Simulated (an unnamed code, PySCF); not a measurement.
Isomers of C2H7AlO: 1 is [CH3][Al]([CH3])[OH], 2 is C[O][AlH][CH3]; one conformer of each (the lowest of an xTB search), B3LYP-D3(BJ)/def2-TZVP minima.
Isomer 1 (charge 0, multiplicity 1):
```xyz
11

C     -1.788    -0.106    -0.255
Al     0.063     0.280     0.237
C      1.604    -0.716    -0.435
O      0.346     1.540     1.296
H     -1.872    -0.921    -0.977
H     -2.376    -0.380     0.627
H     -2.271     0.775    -0.686
H      1.319    -1.557    -1.071
H      2.209    -1.106     0.388
H      2.261    -0.065    -1.020
H      0.505     2.255     1.896
```
Isomer 2 (charge 0, multiplicity 1):
```xyz
11

C     -2.18651     0.47302    -0.07936
O     -0.78087     0.48695    -0.12656
Al     0.43183    -0.56001     0.42425
C      2.28427    -0.05997     0.10358
H     -2.57901    -0.41966     0.42192
H     -2.59482     0.50210    -1.09378
H     -2.55144     1.35380     0.45703
H     -0.02529    -1.87940     1.17013
H      2.82697    -0.85910    -0.40965
H      2.81038     0.11560     1.04691
H      2.36450     0.84667    -0.49845
```

No zero-point or thermal terms.

Cores are frozen in the correlated methods. Rows in 6-31G* carry no dispersion term and start afresh at each structure (6-31G* with six Cartesian d functions).

Programs: unnamed code (Gaussian orbitals); PySCF for 6-31G* rows, the dispersion terms. Each number belongs to the level named beside it.

**Question.** Estimate the electronic energy of isomer 2 less that of isomer 1 that HF/6-31G* returns for this input.

**Answer.** 11.3 kcal/mol

**Question.** Give the electronic energy of isomer 2 less that of isomer 1 at the level CCSD(T)/cc-pV(T+d)Z.

**Answer.** 20.3 kcal/mol

**Question.** What electronic energy of isomer 2 less that of isomer 1 does PBE0-D4/def2-TZVPP give?

**Answer.** 20.9 kcal/mol

The unnamed code is a quantum-chemistry and plane-wave program.
